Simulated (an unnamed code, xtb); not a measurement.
Pulling on the C2–H5 bond in CHF3 (SMILES FC(F)F) (multiplicity 1 held, fragments rigid). Energies count from the point at 1.090 Å.
Geometry at that point (charge 0, multiplicity 1):
```xyz
5

F      1.11385    -0.58534    -0.10254
C      0.00642     0.02741     0.33827
F     -1.05857    -0.68586    -0.05316
F     -0.06256     1.24010    -0.22813
H      0.02705     0.11545     1.42478
```

Restricted levels (R-, RO-) in cc, def2 and unpolarised 6-31G sets keep to the state of the molecule at rest. Active spaces are followed from a long bond inwards. Left out are points that failed, MP2 points that dive below the minimum, coupled-cluster points behind a jump of the amplitudes or a sharp parting from full CI or MRCI, small-basis points behind a change of solution, and semi-empirical points at long bonds. Levels need not reach the same state.

Frozen-core correlation.

The values were computed with the unnamed code with Gaussian orbitals; xtb for the GFN methods. Each number belongs to the level named beside it. The GFN methods have no spin term and hold the electronic entropy of 300 K.

Energies in kcal/mol.

| R (Å) | GFN2-xTB | R-SCS-MP2/cc-pVDZ | CASSCF(2,2)/cc-pVDZ | SC-NEVPT2 on CASSCF(2,2)/cc-pVDZ | FIC-MRCISD+Q on CASSCF(2,2)/cc-pVDZ |
|---|---|---|---|---|---|
| 0.872 | 30.7 | 33.2 | 33.7 | 33.8 | 33.3 |
| 0.981 | 6.4 | 7.1 | 7.4 | 7.4 | 7.1 |
| 1.090 | 0.0 | 0.0 | 0.0 | 0.0 | 0.0 |
| 1.199 | 2.6 | 3.4 | 2.9 | 2.9 | 3.2 |
| 1.308 | 9.6 | 12.2 | 11.2 | 11.1 | 11.8 |
| 1.472 | 23.6 | 29.9 | 27.7 | 27.5 | 28.8 |
| 1.635 | 38.9 | 48.6 | 44.8 | 44.6 | 46.5 |
| 1.908 | 63.1 | 77.0 | 69.0 | 69.2 | 71.7 |
| 2.181 | 83.5 | 99.3 | 85.6 | 86.5 | 89.2 |
| 2.508 | 101.7 | 117.9 | 96.6 | 98.5 | 101.3 |
| 2.944 | 116.5 | 130.1 | 102.4 | 105.1 | 107.8 |
| 3.489 | left out | 128.7 | 104.3 | 107.4 | 110.1 |

Doubts at one or more of the structures used: a restricted determinant that unrestricted orbitals would lower (R-SCS-MP2/cc-pVDZ).
